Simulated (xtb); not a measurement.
C₂H₆O₂Si₂, SMILES C1O[SiH2][SiH2]OC=1. All values are semi-empirical tight-binding results from xtb (GFN2-xTB unless named), good for trends rather than for accurate numbers. Geometry optimised at GFN2-xTB. This is a generated structure with no PubChem entry under its InChIKey; it may be hypothetical.

| Item | Value |
|---|---|
| point group as xtb finds it | C2 |
| orbital gap | 4.41 eV |
| dipole moment | 0.34 D |
| zero-point energy | 45.8 kcal/mol |
| G − E(el) at 298.15 K (modified RRHO) | 26.4 kcal/mol |
| static polarisability (D4 model) | 86.6 bohr³ |
| solvation energy, GFN2-xTB/ALPB(water) | 0.2 kcal/mol |
| solvation energy, GFN2-xTB/ALPB(ether) | -3.9 kcal/mol |
